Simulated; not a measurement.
Starting geometry of a relaxation: [Al(Me)2(NH3)]+ (intended: bonds 2 Al–C, 1 Al–N, 6 C–H, 3 H–N), positions of C6 and N10 exchanged.

```xyz
13

Al     0.0071     0.4275     0.1193
C      1.4872     1.0650    -1.0017
H      2.4023     0.4772    -0.8536
H      1.7416     2.1089    -0.7874
H      1.2460     1.0154    -2.0726
C     -0.0311    -1.5830    -0.4067
H     -2.1406    -0.2871     1.3745
H     -2.0502     1.4716     1.2794
H     -1.0755     0.6158     2.4574
N     -1.4516     0.5672     1.4268
H     -0.6699    -1.7544    -1.1870
H     -0.3472    -2.1872     0.3567
H      0.8818    -1.9370    -0.7050
```
Charge +1, spin multiplicity 1.

**Question.** Does this structure survive relaxation with PBE0/def2-TZVP, restricted, and what comes out?

**Answer.** After 41 energy evaluations the energy has fallen by 171.8 kJ/mol and it is the intended molecule with like atoms exchanged. The end point (C1): minimum.

Final geometry:
```xyz
13

Al     0.1943    -0.1100    -0.1584
C      1.3702     1.2959    -0.7281
H      2.2104     0.8979    -1.3019
H      1.7828     1.8531     0.1193
H      0.8525     2.0204    -1.3657
C     -0.0997    -2.0021    -0.2896
H     -2.0832     0.1052     1.0561
H     -1.5522     1.6091     0.6698
H     -0.9367     0.8325     1.9582
N     -1.2503     0.6909     0.9967
H     -1.0459    -2.2280    -0.7929
H     -0.1392    -2.4782     0.6955
H      0.6969    -2.4868    -0.8588
```

Bonds are judged by distance (1.2 times the sum of covalent radii, 1.32 for bridging hydrogen, 1.5 where pieces are held stiffly; atoms across a flat four-ring of two O, N, S or halogen bridges, and doubly bridged s-block atoms, are not joined).
